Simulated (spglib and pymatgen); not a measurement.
**AlAu$_{2}$ in Pnnm**

Space group Pnnm (No. 58); a = 8.895 Å, b = 17.217 Å, c = 3.215 Å, α = β = γ = 90.00°

```
atom  site  symmetry       x       y       z
----  ----  --------  ------  ------  ------
Al      2a     ..2/m  0.0000  0.0000  0.0000
Al      4g       ..m  0.0210  0.7979  0.0000
Al      4g       ..m  0.0288  0.4016  0.0000
Au      4g       ..m  0.3445  0.0143  0.0000
Au      4g       ..m  0.3616  0.1864  0.0000
Au      4g       ..m  0.3262  0.4046  0.0000
Au      4g       ..m  0.1349  0.1068  0.5000
Au      4g       ..m  0.6697  0.2127  0.0000
```

Task: Generate every atomic position in the conventional cell.

Result: 30 atoms, in fractional coordinates:

```json
[
 {"atom": "Al", "x": "0.0000", "y": "0.0000", "z": "0.0000"},
 {"atom": "Al", "x": "0.5000", "y": "0.5000", "z": "0.5000"},
 {"atom": "Al", "x": "0.0210", "y": "0.7979", "z": "0.0000"},
 {"atom": "Al", "x": "0.4790", "y": "0.2979", "z": "0.5000"},
 {"atom": "Al", "x": "0.5210", "y": "0.7021", "z": "0.5000"},
 {"atom": "Al", "x": "0.9790", "y": "0.2021", "z": "0.0000"},
 {"atom": "Al", "x": "0.0288", "y": "0.4016", "z": "0.0000"},
 {"atom": "Al", "x": "0.4712", "y": "0.9016", "z": "0.5000"},
 {"atom": "Al", "x": "0.5288", "y": "0.0984", "z": "0.5000"},
 {"atom": "Al", "x": "0.9712", "y": "0.5984", "z": "0.0000"},
 {"atom": "Au", "x": "0.1555", "y": "0.5143", "z": "0.5000"},
 {"atom": "Au", "x": "0.3445", "y": "0.0143", "z": "0.0000"},
 {"atom": "Au", "x": "0.6555", "y": "0.9857", "z": "0.0000"},
 {"atom": "Au", "x": "0.8445", "y": "0.4857", "z": "0.5000"},
 {"atom": "Au", "x": "0.1384", "y": "0.6864", "z": "0.5000"},
 {"atom": "Au", "x": "0.3616", "y": "0.1864", "z": "0.0000"},
 {"atom": "Au", "x": "0.6384", "y": "0.8136", "z": "0.0000"},
 {"atom": "Au", "x": "0.8616", "y": "0.3136", "z": "0.5000"},
 {"atom": "Au", "x": "0.1738", "y": "0.9046", "z": "0.5000"},
 {"atom": "Au", "x": "0.3262", "y": "0.4046", "z": "0.0000"},
 {"atom": "Au", "x": "0.6738", "y": "0.5954", "z": "0.0000"},
 {"atom": "Au", "x": "0.8262", "y": "0.0954", "z": "0.5000"},
 {"atom": "Au", "x": "0.1349", "y": "0.1068", "z": "0.5000"},
 {"atom": "Au", "x": "0.3651", "y": "0.6068", "z": "0.0000"},
 {"atom": "Au", "x": "0.6349", "y": "0.3932", "z": "0.0000"},
 {"atom": "Au", "x": "0.8651", "y": "0.8932", "z": "0.5000"},
 {"atom": "Au", "x": "0.1697", "y": "0.2873", "z": "0.5000"},
 {"atom": "Au", "x": "0.3303", "y": "0.7873", "z": "0.0000"},
 {"atom": "Au", "x": "0.6697", "y": "0.2127", "z": "0.0000"},
 {"atom": "Au", "x": "0.8303", "y": "0.7127", "z": "0.5000"}
]
```

The structure is the DFT-relaxed one (GGA, GGA+U or r2SCAN) of Materials Project entry mp-30550. (spglib and pymatgen; tolerance 0.01 Å.)
